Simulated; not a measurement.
We look at the energy of one form of Co over another. The value is E(A) − E(B), in meV per atom.

A: Co (diamond, Fd-3m), 2 atoms in the cell; this is a structure built by hand that this text hasn't matched to a measured one; spin state with PBE: parallel moments, net moment 3.4 μB a cell, k-point mesh 20×20×20 on the run's own vectors.
```
Co
1.0
    0.00000     2.53853     2.53853
    2.53853     0.00000     2.53853
    2.53853     2.53853     0.00000
Co
2
Cartesian
  0.00000   0.00000   0.00000
  1.26927   1.26927   1.26927
```

B: Co (hcp, P6₃/mmc), 2 atoms in the cell; spin state with PBE: parallel moments, net moment 3.2 μB a cell, k-point mesh 30×30×16 on the run's own vectors.
```
CELL_PARAMETERS angstrom
      2.49339     0.00000     0.00000
     -1.24670     2.15934     0.00000
      0.00000     0.00000     4.03720
ATOMIC_POSITIONS crystal
  Co 0.33333 0.66667 0.75000
  Co 0.66667 0.33333 0.25000
```

Plane-wave PAW calculations with the program, its default PAW set, cutoff 420 eV. The structures are at rest with PBE. Neutral cells; Fermi-Dirac smearing of at most 0.10 eV in the solids, energies taken to zero width. A dispersion term (D3(BJ), or D4 for r2SCAN) was computed beside these levels and is taken off wherever the name lacks it. Static lattices, no vibrational contributions. No search over spin orders was made beyond those shown. No phonons were computed, so the higher form may be unstable once its symmetry is let go.

Q: What value does PBE give?

A: 1299 meV/atom for A less B, so Co (hcp, P6₃/mmc) (B) lies lower.
